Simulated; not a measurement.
# Convergence of a linear-scaling basis for twisted 1T-SnS2/1T-ZrS2 bilayer, 38.21° (42 atoms)

Aim: test how closely localised support functions follow the reference on twisted 1T-SnS2/1T-ZrS2 bilayer, 38.21° (42 atoms), and at what cost. A setting counts as converged where the r.m.s. difference of forces stays under 1 % of the r.m.s. force.

Method: Kohn-Sham DFT, PBE+D4, PAW (set soft_2), plane waves.

## (1) The starting structure

The cell holds 42 atoms: 7 Sn, 28 S and 7 Zr. Its edges and angles: a = 9.670 Å, b = 9.670 Å, c = 25.170 Å, α = 90.0°, β = 90.0°, γ = 120.0°. It derives from SnS2 and ZrS2. 1T-SnS2 (a = 3.65 Å) under 1T-ZrS2 (a = 3.66 Å), bilayer, commensurate cell of 7 unit cells a layer, twist 38.21 deg, both strained to the mean lattice constant; facing planes 3.29 Å apart; 16 Å of vacuum; layers as built, displaced by a Gaussian of 0.01 Å. Regions: layer 1, 21 atoms (7 Sn and 14 S); layer 2, 21 atoms (7 Zr and 14 S). Vacuum lies along c.

Limits known from the start: Beside vacuum, support functions can miss their usual error bounds without a warning.

## (2) Plane-wave single point

The first run fixes the reference, at a cutoff of 420 eV.

Contents of input.yaml:

```yaml
crystal:
  lattice:
    - [9.6702, 0.0, 0.0]
    - [-4.8351, 8.37464, 0.0]
    - [0.0, 0.0, 25.17]
  atoms:
    - { symbol: Sn, position: [0.0001, 0.99849, 0.37653] }
    - { symbol: S, position: [0.18874, 0.23723, 0.43555] }
    - { symbol: S, position: [0.23847, 0.04808, 0.31778] }
    - { symbol: Sn, position: [0.14204, 0.42629, 0.37645] }
    - { symbol: S, position: [0.33224, 0.66366, 0.43449] }
    - { symbol: S, position: [0.38079, 0.47754, 0.31799] }
    - { symbol: Sn, position: [0.28566, 0.85566, 0.37676] }
    - { symbol: S, position: [0.47665, 0.09712, 0.4352] }
    - { symbol: S, position: [0.523, 0.90419, 0.31805] }
    - { symbol: Sn, position: [0.42808, 0.28551, 0.37681] }
    - { symbol: S, position: [0.61848, 0.52186, 0.43498] }
    - { symbol: S, position: [0.6674, 0.33238, 0.31747] }
    - { symbol: Sn, position: [0.57235, 0.71638, 0.37686] }
    - { symbol: S, position: [0.76086, 0.95152, 0.4358] }
    - { symbol: S, position: [0.81095, 0.76484, 0.31748] }
    - { symbol: Sn, position: [0.7145, 0.14146, 0.37626] }
    - { symbol: S, position: [0.9045, 0.38162, 0.43625] }
    - { symbol: S, position: [0.95221, 0.1918, 0.31749] }
    - { symbol: Sn, position: [0.85716, 0.57081, 0.37687] }
    - { symbol: S, position: [0.04865, 0.81009, 0.43549] }
    - { symbol: S, position: [0.09721, 0.6197, 0.31796] }
    - { symbol: Zr, position: [0.54884, 0.81396, 0.62471] }
    - { symbol: S, position: [0.30857, 0.62281, 0.68229] }
    - { symbol: S, position: [0.35509, 0.85877, 0.56572] }
    - { symbol: Zr, position: [0.4058, 0.09886, 0.6237] }
    - { symbol: S, position: [0.16552, 0.90713, 0.68174] }
    - { symbol: S, position: [0.21427, 0.14781, 0.56591] }
    - { symbol: Zr, position: [0.11957, 0.66953, 0.62488] }
    - { symbol: S, position: [0.8808, 0.47922, 0.68219] }
    - { symbol: S, position: [0.92905, 0.71703, 0.5662] }
    - { symbol: Zr, position: [0.26245, 0.38314, 0.62421] }
    - { symbol: S, position: [0.0251, 0.19472, 0.68173] }
    - { symbol: S, position: [0.07012, 0.43277, 0.56627] }
    - { symbol: Zr, position: [0.97449, 0.95425, 0.62421] }
    - { symbol: S, position: [0.73739, 0.76489, 0.68174] }
    - { symbol: S, position: [0.78465, 0.00163, 0.56655] }
    - { symbol: Zr, position: [0.68875, 0.52791, 0.62367] }
    - { symbol: S, position: [0.45136, 0.33674, 0.68313] }
    - { symbol: S, position: [0.49815, 0.57413, 0.56545] }
    - { symbol: Zr, position: [0.83143, 0.24045, 0.6241] }
    - { symbol: S, position: [0.59556, 0.05151, 0.68242] }
    - { symbol: S, position: [0.64291, 0.28822, 0.56677] }
kpoints:
  mp_grid: { grid: [3, 3, 1] }
hamiltonian:
  xc: pbe
  dispersion: d4
scf:
  occupations: { method: fixed }
output:
  forces: true
  populations: intrinsic
  dos:
    method: { smearing: { sigma: 0.15 } }
    de: 0.1
    projected:
      site_lists:
        S: [S]
        Sn: [Sn]
        Zr: [Zr]
        layer_1: [0, 1, 2, 3, 4, 5, 6, 7, 8, 9, 10, 11, 12, 13, 14, 15, 16, 17, 18, 19, 20]
        layer_2: [21, 22, 23, 24, 25, 26, 27, 28, 29, 30, 31, 32, 33, 34, 35, 36, 37, 38, 39, 40, 41]
  eigenvalues: true
  write_density: true
  write_potential: true
  volumetric_format: npy
```

The run is started by

```
> dft run input.yaml --threads 4 --pin off --max-ram 8192MiB --backend cpu --events-out ev --progress --plain --runs-dir out
```

Numbers of over 12 decimals in the logs are rounded to 6 here.

Output:

```text
Engine: dft, aarch64-unknown-linux-gnu
Pseudopotentials: kind: paw
Pseudopotential: Sn, paw, valence charge 14, recommended cutoff 420 eV (normal), Sn.paw
Pseudopotential: S, paw, valence charge 6, recommended cutoff 420 eV (normal), S.paw
Pseudopotential: Zr, paw, valence charge 12, recommended cutoff 420 eV (normal), Zr.paw
[... 5 lines on functional and potentials left out ...]
Crystal: 42 atoms, lattice volume = 2038.378 Å³
Basis set: ecut = 420 eV, 39655 PW (Γ), exchange–correlation on 144×144×360 points (8 copies of the dense FFT grid, shifted against one another)
Bands: 217, of which v1, the nominal top of the filled ones, is band 175 counted from 1 (174 counted from 0)
Symmetry: 1 space group operations
Space group: P1 (ITA 1), of the structure as read, at distance tolerance 1.3e-4 Å
k-points: 5 of 9 (time reversal used)
[... 7 lines on functional and potentials left out ...]
Initial density: superposition of atomic densities (neutral atoms: chi_scale 0, normalization atom), corrected by the library's trained network
Initial wavefunctions: pseudopotential atomic-orbital guess
Functional: x = pbe(κ = 0.804, μ = 0.219515), c = pbe(β = 0.066725)
SCF iter   1: F=—  HF=-96765.641232 eV  |F-HF|=—  |Δ(HF+E_count)|=         —  Δρ=9.84e-4  dr2=3.64e-2  ethr=1.77e-3  ⟨swp⟩=5.0  Hψ=3959  notcnv=0  defer=190
preconditioner: auto → Resta (q_TF=auto, 2.034 Å⁻¹)  ε∞=3.3  [insulator: Δε(μ)=1.211 eV  Ē_g=8.123 eV  n_scr=286 (ndim 8)  ℏωp=12.3 eV  f_vac=0.508  ε∞_Penn≈3.3  vacuum switching on, ρ_ref=4.8e-3 e/Å³]
SCF iter   2: F=—  HF=-96765.638217 eV  |F-HF|=—  |Δ(HF+E_count)|=   3.02e-3  Δρ=5.27e-4  dr2=9.19e-3  ethr=1.04e-5  ⟨swp⟩=3.0  Hψ=2109  notcnv=0  defer=200
SCF iter   3: F=—  HF=-96765.641349 eV  |F-HF|=—  |Δ(HF+E_count)|=   3.13e-3  Δρ=2.71e-4  dr2=4.87e-3  ethr=2.62e-6  ⟨swp⟩=2.0  Hψ=1305  notcnv=0  defer=200
SCF iter   4: F=—  HF=-96765.643738 eV  |F-HF|=—  |Δ(HF+E_count)|=   2.39e-3  Δρ=7.85e-5  dr2=2.44e-4  ethr=1.39e-6  ⟨swp⟩=2.0  Hψ=1297  notcnv=0  defer=200
SCF iter   5: F=—  HF=-96765.643730 eV  |F-HF|=—  |Δ(HF+E_count)|=   7.69e-6  Δρ=3.44e-5  dr2=7.58e-5  ethr=6.96e-8  ⟨swp⟩=2.0  Hψ=1460  notcnv=0  defer=185
SCF iter   6: F=—  HF=-96765.643482 eV  |F-HF|=—  |Δ(HF+E_count)|=   2.48e-4  Δρ=1.60e-5  dr2=9.32e-6  ethr=2.17e-8  ⟨swp⟩=2.0  Hψ=1385  notcnv=0  defer=178
SCF iter   7: F=—  HF=-96765.643484 eV  |F-HF|=—  |Δ(HF+E_count)|=   2.18e-6  Δρ=5.95e-6  dr2=9.73e-7  ethr=2.66e-9  ⟨swp⟩=2.0  Hψ=1290  notcnv=0  defer=178
SCF iter   8: F=—  HF=-96765.643486 eV  |F-HF|=—  |Δ(HF+E_count)|=   1.33e-6  Δρ=3.22e-6  dr2=8.28e-7  ethr=2.78e-10  ⟨swp⟩=3.0  Hψ=1664  notcnv=0  defer=178
SCF iter   9: F=-96765.643486 eV  HF=-96765.643486 eV  |F-HF|=3.53e-8  |Δ(HF+E_count)|=   1.42e-7  Δρ=1.08e-6  dr2=2.76e-8  ethr=2.86e-11  ⟨swp⟩=25.6  Hψ=12596  notcnv=0
SCF 1 converged in 9 iterations: F = -96765.643486 eV  dr2 = 2.76e-8
  greatest PAW one-centre occupation: 0.995 electrons in one spin orbital (limit 2), on the Zr atom at site 27 (counted from 0), in its partial waves of l = 0
SCF converged after 9 iterations
Free energy (F): -96765.643486 eV
Harris-Foulkes:  -96765.643486 eV  (|F-HF|=3.53e-8)
Internal energy: -96765.643486 eV  (E = F + TS)
E sigma→0 (E₀):  -96765.643486 eV
Fermi energy:    -0.214772 eV
--- Per-component energies (eV) ---
  E_band       = -4448.758973
  E_kinetic    = 6628.617723
  E_local      = -191390.358938  (includes V_loc(G=0)·N_el)
  E_nonlocal   = 1131.212743
  E_hartree    = 93439.698477
  E_xc         = -6519.556094
  E_vxc        = -4447.750455  (∫ρ·V_xc dr)
  E_paw        = -66480.057611  (= ΣΔE_a)
  E_vpaw       = -3249.871149  (= ΣTr[D̂ρ^β])
  E_aug_tail   = 0.000208  (compensation charges beyond the density's cutoff)
  E_ewald      = 66435.925163
  E_disp       = -11.125157  (pairwise vdW)
  E_smearing   = -0.000000  (= −TS)
  E_closure    = 0.000000  (closes the sum)
  Σ components = -96765.643486   (vs F -96765.643486, Δ=0.00e0)
--- Forces (eV/Å), atoms counted from 1 ---
  atom   1  Sn    -0.01949058     0.13205411    -0.01094915
  atom   2  S      0.00258269     0.00522839     0.03049644
  atom   3  S      0.00933501    -0.01831357    -0.03192464
  atom   4  Sn    -0.10073197     0.07725079     0.04802870
  atom   5  S      0.00073825     0.10384532     0.35428233
  atom   6  S      0.11852979    -0.06591875    -0.07201758
  atom   7  Sn    -0.06927996     0.13518422     0.03450587
  atom   8  S      0.05218351    -0.15898274     0.11331847
  atom   9  S      0.03408137     0.04621645    -0.14500496
  atom  10  Sn     0.02207666     0.01072234    -0.16723381
  atom  11  S      0.00445602     0.14024277     0.14306250
  atom  12  S     -0.05301883     0.06240648     0.01990737
  atom  13  Sn     0.06334648    -0.21814385    -0.06359159
  atom  14  S      0.05715539     0.02409887    -0.03887561
[...]
atom  41  S     -0.07950983    -0.04930299    -0.06297937
  atom  42  S     -0.08153504     0.06197876    -0.17097070
  max |Σ_I F_I| component: 1.90e-4 eV/Å
--- Band table (eV; the first three rows and the last of 5) ---
  k-point 0: bands = ["-49.0957", "-49.0885", "-49.0748", "-49.0560", [... 201 levels ...], "4.5164", "4.5267", "4.5406", "4.5607", "4.5881", "4.8520", "4.8835", "4.9603", "4.9740", "4.9971", "5.0204", "5.0251"]
[...]
--- intrinsic populations: 42 sites ---
  site symbol       q [e]
     0     Sn     13.2310
     1      S      6.3804
     2      S      6.3870
[...]
41      S      6.3777
  spilling = 0.000000 (of n_electrons = 350.000000)
```

It took 2.2 min on 4 threads of Arm Neoverse V2, shared host; peak memory 6.2 GiB; 8.6 min of CPU time.

The program notes that it cut back its work space to fit the memory limit.

The run gave:

| Item | Value |
| --- | --- |
| free energy | -96765.6435 eV |
| free energy per atom | -2303.9439 eV/atom |
| SCF cycles | 9 |
| r.m.s. force component | 0.1092 eV/Å |
| longest force | 0.3692 eV/Å |
| Fermi energy | -0.2148 eV |
| gap (highest filled to lowest empty level) | 1.216 eV |
| potential in mid-vacuum, over the Fermi level | 6.401 eV |
| potential 4.5 Å over the upper face | 6.413 eV |
| potential 4.5 Å under the lower face | 6.39 eV |

The r.m.s. force component of 0.11 eV/Å sets the scale for the differences below.

## (3) Support functions medium

With localised support functions most steps grow linearly with size, though the diagonalisation grows faster unless the density matrix is cut; this run measures error and cost at this size.

This step: Kohn-Sham DFT, PBE+D4, PAW (set soft_2), localised support functions (medium).

input.yaml, the sections that differ from step 2:

```yaml
scf:
  occupations: { method: fixed }
  eigensolver: { kind: { support_functions: { accuracy: medium } } }
  mixing: { beta: 0.2 }
  max_iter: 150
output:
  forces: true
  eigenvalues: true
# crystal, kpoints, hamiltonian: as in step 2
```

Output:

```text
Warning: scf.eigensolver.kind.support_functions: disabling space-group detection — the functions' gradient is summed over unrotated k-points, so no spatial operation reduces the k-mesh or symmetrises the density; time reversal is kept, so that k and −k are solved as one point where they differ and the mesh holds both, and exact exchange and, on two spinor components, a DFT+U term hold to it where the run has them: [...]
settings of this run that can trade accuracy for cost: scf.eigensolver.kind.support_functions [...]
[...]
Crystal: 42 atoms, lattice volume = 2038.378 Å³
Basis set: ecut = 420 eV, 39655 PW (Γ), exchange–correlation on 144×144×360 points (8 copies of the dense FFT grid, shifted against one another)
Bands: 210, of which v1, the nominal top of the filled ones, is band 175 counted from 1 (174 counted from 0)
Symmetry: 1 space group operations
k-points: 5 of 9 (time reversal used)
[...]
SCF iter   1: F=—  HF=-96750.313422 eV  |F-HF|=—  |Δ(HF+E_count)|=         —  Δρ=3.03e-2  dr2=2.86e1  ethr=1.00e-1
[...]
SCF iter  15: F=—  HF=-96765.664910 eV  |F-HF|=—  |Δ(HF+E_count)|=   5.82e-4  Δρ=1.43e-5  dr2=3.90e-6  ethr=2.50e-9  κ⁻¹=2.5e-5(r=7)
SCF iter  16: F=-96765.665416 eV  HF=-96765.665415 eV  |F-HF|=1.55e-7  |Δ(HF+E_count)|=   5.05e-4  Δρ=5.24e-6  dr2=6.85e-7  ethr=1.11e-9
SCF 1 converged in 16 iterations: F = -96765.675170 eV  dr2 = 6.85e-7
[...]
SCF converged after 16 iterations
Stability not checked: this state was not tested for a lower state beside it, because the mixer in use, unlike msr1, does not test its closes by its own steps (another_mixer; see scf.mixing.algorithm and scf.lower_state_search)
Free energy (F): -96765.675170 eV
[...]
Internal energy: -96765.675170 eV  (E = F + TS)
E sigma→0 (E₀):  -96765.675170 eV
Fermi energy:    -0.214589 eV
[...]
Σ components = -96765.675170   (vs F -96765.675170, Δ=0.00e0)
--- Forces (eV/Å), atoms counted from 1 ---
  atom   1  Sn    -0.01936167     0.13196839    -0.01118203
  atom   2  S      0.00271378     0.00528951     0.02897582
  atom   3  S      0.00937760    -0.01850768    -0.03023789
  atom   4  Sn    -0.10060844     0.07724220     0.04799465
[...]
atom  42  S     -0.08167613     0.06193910    -0.17024918
  max |Σ_I F_I| component: 1.92e-3 eV/Å
--- Band table (eV; the first three rows and the last of 5) ---
[...]
```

The job ended after 2.8 min (4 threads; peak memory 3.5 GiB).

The program notes that the band table was not solved further than the SCF left it and it switched symmetry off.

Keys that differ from the reference: support_functions.accuracy = "medium", scf.max_iter = 150 and scf.mixing.beta = 0.2.

Forces differ from the reference by 0.60 meV/Å r.m.s., 0.55 % of their size, within a tolerance of 1 %; the energy by -0.75 meV/atom. The two runs also began from different starting densities, which bears on cycles and time.

## (4) Support functions low

The cell is solved in localised support functions.

This step: Kohn-Sham DFT, PBE+D4, PAW (set soft_2), localised support functions (low).

input.yaml, the sections that differ from step 3:

```yaml
scf:
  occupations: { method: fixed }
  eigensolver: { kind: { support_functions: { accuracy: low } } }
  mixing: { beta: 0.2 }
  max_iter: 150
# crystal, kpoints, hamiltonian, output: as in step 3
```

Output:

```text
[...]
Crystal: 42 atoms, lattice volume = 2038.378 Å³
Basis set: ecut = 420 eV, 39655 PW (Γ), exchange–correlation on 144×144×360 points (8 copies of the dense FFT grid, shifted against one another)
Bands: 210, of which v1, the nominal top of the filled ones, is band 175 counted from 1 (174 counted from 0)
Symmetry: 1 space group operations
k-points: 5 of 9 (time reversal used)
[...]
SCF iter   1: F=—  HF=-96750.371313 eV  |F-HF|=—  |Δ(HF+E_count)|=         —  Δρ=3.03e-2  dr2=2.87e1  ethr=1.00e-1
[...]
SCF iter  14: F=—  HF=-96765.664175 eV  |F-HF|=—  |Δ(HF+E_count)|=   6.95e-4  Δρ=2.14e-5  dr2=8.40e-6  ethr=1.32e-8  κ⁻¹=1.0e-5(r=7)
SCF iter  15: F=-96765.664763 eV  HF=-96765.664760 eV  |F-HF|=2.77e-6  |Δ(HF+E_count)|=   5.85e-4  Δρ=1.43e-5  dr2=3.89e-6  ethr=2.40e-9
SCF 1 converged in 15 iterations: F = -96765.675187 eV  dr2 = 3.89e-6
[...]
SCF converged after 15 iterations
[...]
Free energy (F): -96765.675187 eV
[...]
Internal energy: -96765.675187 eV  (E = F + TS)
E sigma→0 (E₀):  -96765.675187 eV
Fermi energy:    -0.214289 eV
[...]
Σ components = -96765.675187   (vs F -96765.675187, Δ=0.00e0)
--- Forces (eV/Å), atoms counted from 1 ---
  atom   1  Sn    -0.01939544     0.13192319    -0.01124361
  atom   2  S      0.00276887     0.00530268     0.02888005
  atom   3  S      0.00937636    -0.01857263    -0.03018123
  atom   4  Sn    -0.10069423     0.07722445     0.04799581
[...]
atom  42  S     -0.08161177     0.06193506    -0.17035156
  max |Σ_I F_I| component: 1.32e-3 eV/Å
--- Band table (eV; the first three rows and the last of 5) ---
[...]
```

It took 2.5 min on 4 threads; peak memory 3.4 GiB; 9.2 min of CPU time.

Keys that differ from the reference: support_functions.accuracy = "low", scf.max_iter = 150 and scf.mixing.beta = 0.2.

Forces differ from the reference by 0.66 meV/Å r.m.s., 0.60 % of their size, within a tolerance of 1 %; the energy by -0.75 meV/atom. The two runs also began from different starting densities, which bears on cycles and time.

## (5) Support functions high

The cell is solved in localised support functions.

This step: Kohn-Sham DFT, PBE+D4, PAW (set soft_2), localised support functions (high).

input.yaml, the sections that differ from step 4:

```yaml
scf:
  occupations: { method: fixed }
  eigensolver: { kind: { support_functions: { accuracy: high } } }
  mixing: { beta: 0.2 }
  max_iter: 150
# crystal, kpoints, hamiltonian, output: as in step 4
```

Output:

```text
[...]
Crystal: 42 atoms, lattice volume = 2038.378 Å³
Basis set: ecut = 420 eV, 39655 PW (Γ), exchange–correlation on 144×144×360 points (8 copies of the dense FFT grid, shifted against one another)
Bands: 210, of which v1, the nominal top of the filled ones, is band 175 counted from 1 (174 counted from 0)
Symmetry: 1 space group operations
k-points: 5 of 9 (time reversal used)
[...]
SCF iter   1: F=—  HF=-96751.102757 eV  |F-HF|=—  |Δ(HF+E_count)|=         —  Δρ=3.06e-2  dr2=2.94e1  ethr=1.00e-1
[...]
SCF iter  19: F=—  HF=-96765.671803 eV  |F-HF|=—  |Δ(HF+E_count)|=   7.92e-5  Δρ=5.09e-7  dr2=8.88e-9  ethr=1.58e-11  κ⁻¹=8.7e-6(r=7)
SCF iter  20: F=-96765.671875 eV  HF=-96765.671875 eV  |F-HF|=5.47e-9  |Δ(HF+E_count)|=   7.16e-5  Δρ=3.82e-7  dr2=3.55e-9  ethr=2.54e-12
SCF 1 converged in 20 iterations: F = -96765.673734 eV  dr2 = 3.55e-9
[...]
SCF converged after 20 iterations
[...]
Free energy (F): -96765.673734 eV
[...]
Internal energy: -96765.673734 eV  (E = F + TS)
E sigma→0 (E₀):  -96765.673734 eV
Fermi energy:    -0.214895 eV
[...]
Σ components = -96765.673734   (vs F -96765.673734, Δ=0.00e0)
--- Forces (eV/Å), atoms counted from 1 ---
  atom   1  Sn    -0.01944592     0.13199159    -0.01103632
  atom   2  S      0.00253614     0.00528601     0.02860320
  atom   3  S      0.00927156    -0.01828935    -0.03003301
  atom   4  Sn    -0.10066396     0.07728628     0.04803229
[...]
atom  42  S     -0.08150043     0.06196973    -0.17035329
  max |Σ_I F_I| component: 9.23e-5 eV/Å
--- Band table (eV; the first three rows and the last of 5) ---
[...]
```

The job ended after 6.4 min (4 threads; peak memory 5.5 GiB; 25 min of CPU time).

Keys that differ from the reference: support_functions.accuracy = "high", scf.max_iter = 150 and scf.mixing.beta = 0.2.

Forces differ from the reference by 0.66 meV/Å r.m.s., 0.60 % of their size, within a tolerance of 1 %; the energy by -0.72 meV/atom. It took 6.4 min and 20 cycles; the reference's time can't be set against it, since the two runs asked for unlike analyses. The two runs also began from different starting densities, which bears on cycles and time.

[end of part 1 of 3]

[Logs are printed without paths, hosts, clocks, repeated set-up lines and the standing remarks that a program may print on its own settings, such as how far it seeks lower states.]

[Hosts, paths, dates, database ids (printed as entryN), source tags and the programs' standing remarks are cut or masked in the printed files.]
